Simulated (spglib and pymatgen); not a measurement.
Li2MoF6: one structure

```yaml
crystal:
  lattice:
    - [4.64615, 0.00000, 0.00000]
    - [0.00000, 4.64615, 0.00000]
    - [0.00000, 0.00000, 9.06650]
  atoms:
    - { symbol: Li, position: [0.00000, 0.00000, 0.33397] }
    - { symbol: Li, position: [0.00000, 0.00000, 0.66603] }
    - { symbol: Li, position: [0.50000, 0.50000, 0.83397] }
    - { symbol: Li, position: [0.50000, 0.50000, 0.16603] }
    - { symbol: Mo, position: [0.50000, 0.50000, 0.50000] }
    - { symbol: Mo, position: [0.00000, 0.00000, 0.00000] }
    - { symbol: F, position: [0.70409, 0.70409, 0.00000] }
    - { symbol: F, position: [0.29591, 0.29591, 0.00000] }
    - { symbol: F, position: [0.79591, 0.20409, 0.50000] }
    - { symbol: F, position: [0.20409, 0.79591, 0.50000] }
    - { symbol: F, position: [0.29877, 0.29877, 0.33817] }
    - { symbol: F, position: [0.70123, 0.70123, 0.66183] }
    - { symbol: F, position: [0.20123, 0.79877, 0.83817] }
    - { symbol: F, position: [0.79877, 0.20123, 0.16183] }
    - { symbol: F, position: [0.70123, 0.70123, 0.33817] }
    - { symbol: F, position: [0.29877, 0.29877, 0.66183] }
    - { symbol: F, position: [0.79877, 0.20123, 0.83817] }
    - { symbol: F, position: [0.20123, 0.79877, 0.16183] }
```

### Question
Determine the space group and list the independent atoms.

### Answer
Tetragonal, point group 4/mmm, Pearson symbol tP18; the primitive cell holds 18 atoms. Sites, in one of the equivalent choices of origin:

Space group P4₂/mnm (No. 136); a = b = 4.6461 Å, c = 9.0665 Å, α = β = γ = 90.00°

```csv
atom,site,symmetry,x,y,z
Li,4e,2.mm,0.0000,0.0000,0.3340
Mo,2a,m.mm,0.0000,0.0000,0.0000
F,4f,m.2m,0.2959,0.2959,0.0000
F,8j,..m,0.2988,0.2988,0.3382
```

Coordinates from mp-22439 of the Materials Project (computed, not measured). Analysis: spglib and pymatgen, 0.01 Å.
